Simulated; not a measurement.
# A defect in a wire: armchair germanene nanoribbon (N = 3, H edges), P in place of one edge or surface Ge, part 2 of 5

What does the defect do to the conductance?

DFT PBE, plane waves, PAW; relaxation of a wire's period (the session's first sound run).

So far. Step 2 (Relaxing the period): The cell's length comes to 7.033 Å with spin left out.

**3. The perfect wire**

This step: DFT PBE, plane waves, PAW; channels and complex bands of a perfect wire.

At the relaxed period the Bloch states of the perfect wire are found at each energy: those that move forward count the open channels, and those that decay describe how a disturbance dies away inside the wire itself. An energy step of 0.035 eV is under the 0.039 eV that the program asks for its thermal average at 300 K.

File input.yaml:

```yaml
crystal:
  lattice:
    - [13.703, 0.0, 0.0]
    - [0.0, 7.67, 0.0]
    - [0.0, 0.0, 7.032787172]
  atoms:
    - { symbol: Ge, position: [0.357905701, 0.542561027, 0.004578424] }
    - { symbol: Ge, position: [0.642094299, 0.542561027, 0.004578424] }
    - { symbol: Ge, position: [0.357905701, 0.457438973, 0.328754909] }
    - { symbol: Ge, position: [0.642094299, 0.457438973, 0.328754909] }
    - { symbol: H, position: [0.261740333, 0.511761056, 0.43215229] }
    - { symbol: H, position: [0.738259667, 0.511761056, 0.43215229] }
    - { symbol: Ge, position: [0.5, 0.547981813, 0.500238691] }
    - { symbol: Ge, position: [0.5, 0.452018187, 0.833094642] }
    - { symbol: H, position: [0.261740333, 0.488238944, 0.901181043] }
    - { symbol: H, position: [0.738259667, 0.488238944, 0.901181043] }
kpoints:
  mp_grid: { grid: [1, 1, 12] }
scf:
  occupations: { method: fermi_dirac, width: 0.05 }
hamiltonian:
  xc: pbe
output:
  transmission:
    e_range: [-1.26, 1.26]
    de: 0.035
    kmesh: [1, 1]
    reduced_basis: true
    leads: [[0, 0]]
basis:
  ecutwfc: "350 eV"
```

Command:

```console
dft run input.yaml --threads 4 --pin off --max-ram 16384MiB --backend cpu --events-out ev --progress --plain --runs-dir out
```

Numbers of over 12 decimals in the logs are rounded to 6 here.

The log of the run:

```text
Warning: basis.ecutwfc = 350 eV is below the records' recommended 420 eV, and the density's cutoff is lower with it unless basis.ecutrho_ratio is high enough to keep the records' density cutoff: compare with a run at a higher cutoff
[...]
Crystal: 10 atoms, lattice volume = 739.160 Å³
Basis set: ecut = 350 eV, 10979 PW (Γ)
Bands: 54, of which v1, the nominal top of the filled ones, is band 44 counted from 1 (43 counted from 0)
Symmetry: 4 space group operations
[...]
k-points: 7 of 12
[...]
SCF iter   1: F=—  HF=-25828.715949 eV  |F-HF|=—  |Δ(HF+E_count)|=         —  Δρ=1.67e-3  dr2=5.84e-2  ethr=1.77e-3  ⟨swp⟩=7.0  Hψ=1514  notcnv=0  defer=1
[...]
SCF iter   7: F=-25828.720157 eV  HF=-25828.720156 eV  |F-HF|=3.25e-7  |Δ(HF+E_count)|=   8.47e-7  Δρ=3.27e-6  dr2=7.88e-8  ethr=1.14e-10  ⟨swp⟩=10.9  Hψ=1570  notcnv=0
SCF 1 converged in 7 iterations: F = -25828.720157 eV  dr2 = 7.88e-8
[...]
transmission: 8 of 48 steps passed
transmission: 16 of 48 steps passed
[...]
transmission: 48 of 48 steps passed
Second SCF, for the conductance: iteration 1, dr2 8.405e-8 eV
Second SCF, for the conductance: iteration 2, dr2 2.384e-8 eV
transmission: 8 of 48 steps passed
transmission: 16 of 48 steps passed
[...]
transmission: 48 of 48 steps passed
SCF converged after 7 iterations
Free energy (F): -25828.720157 eV
[...]
Internal energy: -25828.720087 eV  (E = F + TS)
E sigma→0 (E₀):  -25828.720122 eV
Entropy (-TS):   -0.000070 eV (-0.007 meV/atom)
Fermi energy:    -2.083328 eV
[...]
--- Band table (eV; the first three rows and the last of 7) ---
  k-point 0: bands = [... 40 lower, -4.1346, -3.4460, -2.9705, -2.4780, -1.6896, -0.8352, 0.1011, 0.1407, ... 6 higher]
  k-point 1: bands = [... 40 lower, -4.1407, -3.4854, -2.9702, -2.5915, -1.5704, -0.8537, 0.0574, 0.1560, ... 6 higher]
  k-point 2: bands = [... 40 lower, -4.1503, -3.6018, -2.9712, -2.8253, -1.3204, -0.9033, -0.0110, 0.1894, ... 6 higher]
  k-point 6: bands = [... 40 lower, -3.9175, -3.7706, -3.7044, -3.0377, -1.0866, -0.3237, -0.3234, 0.2674, ... 6 higher]
--- Transmission ---
  basis      : 763 plane waves across, 8 finite elements along
  points     : 1, standing for a mesh of 1 x 1
  filling    : by a second SCF (2 iterations) under fermi_dirac of width 0.025852 eV on a mesh of 1 x 1 x 23, whose Fermi level is -2.083615 eV
  energies   : 73 from -1.260000 to 1.260000 eV about the Fermi level, 0.035000 eV apart; the leads are filled to 0.000000 eV, and channels, transmission and decay are at 0.000000 eV
  crystal 0  : Ge6H4, at the sites [0, 0], period 7.0328 Å: whole cells are its period
    offset         : up to 0.0000 Å between an atom of the period and one for which it stands
    filled         : 0.6 meV over the level at which it is neutral
    channels       : 0.000000e0 a spin
    conductance    : 3.5247e7 S/m² at 300 K; may be off by some 0.4 % by where its bands' edges are placed, 0.1 % from the distance to neutral
    slowest decay  : 0.0896 /Å at (0.0000, 0.0000)
```

The job ended after 2.6 min (4 threads of Arm Neoverse V2, shared host; peak memory 1.3 GiB).

The column dr2 measures how far the density is from self-consistency, as an energy; F and HF (Harris–Foulkes) agree once it is small.

This step gave:

```
channels at the energy nearest the Fermi level, one spin        : 0
conductance of the lead as this run defines it                  : 4.78e-7 G₀
slowest decay in the lead at the energy nearest the Fermi level : 0.0896 Å⁻¹
band gap                                                        : 0.7883 eV
```

The open channels of the lead, one spin by energy, zero at the Fermi level:

```tsv
energy (eV)	open channels of the lead, one spin
-1.26	1
-1.19	1
-1.08	1
-1.01	1
-0.91	2
-0.84	1
-0.73	1
-0.67	1
-0.56	1
-0.49	1
-0.39	0
-0.32	0
-0.21	0
-0.14	0
-0.04	0
0.00	0
0.04	0
0.14	0
0.21	0
0.32	0
0.39	0
0.49	1
0.56	1
0.67	1
0.73	1
0.84	1
0.91	1
1.01	2
1.08	2
1.19	2
1.26	1
```

The slowest values at each energy, most degenerate partners merged, listed up to 1.5 1/Å. The Im kz of the slowest decaying states by energy, zero at the Fermi level:

```tsv
energy (eV)	decay 1 (Å⁻¹)	decay 2 (Å⁻¹)	decay 3 (Å⁻¹)	decay 4 (Å⁻¹)
-1.190	0.161	0.161	0.336	0.447
-1.085	0.145	0.215	0.309	0.425
-1.015	0.116	0.269	0.403	1.03
-0.910	0.248	0.278	0.420	1.01
-0.805	0.237	0.284	0.441	0.998
-0.700	0.281	0.290	0.452	0.983
-0.595	0.293	0.302	0.461	0.968
-0.490	0.296	0.314	0.468	0.953
-0.385	0.0204	0.298	0.322	0.473
-0.315	0.0548	0.299	0.325	0.476
-0.210	0.0765	0.300	0.327	0.480
-0.105	0.0867	0.300	0.327	0.483
0.000	0.0896	0.299	0.324	0.485
0.105	0.0861	0.298	0.320	0.487
0.210	0.0754	0.296	0.314	0.488
0.315	0.0533	0.294	0.306	0.488
0.385	0.0181	0.292	0.300	0.488
0.490	0.288	0.289	0.488	0.797
0.595	0.274	0.285	0.487	0.778
0.700	0.256	0.280	0.486	0.759
0.805	0.231	0.275	0.484	0.738
0.910	0.195	0.269	0.481	0.717
1.015	0.220	0.262	0.479	0.695
1.085	0.221	0.258	0.477	0.680
1.190	0.219	0.250	0.473	0.656
```

By hand: a barrier of this wire, of length L, would pass T ∝ exp(−2κL) at this energy; with κ = 0.0896 Å⁻¹ one decade takes ln 10 / (2κ) = 12.8 Å.

At the computed energy nearest the Fermi level there are 0 channels a spin, and the thermal average gives 4.8e-7 G₀; the gap is 0.79 eV.

[end of part 2 of 5]

[Logs are printed without paths, hosts, clocks, repeated set-up lines and the standing remarks that a program may print on its own settings, such as how far it seeks lower states.]

[Hosts, paths, dates, database ids (printed as entryN), source tags and the programs' standing remarks are cut or masked in the printed files.]
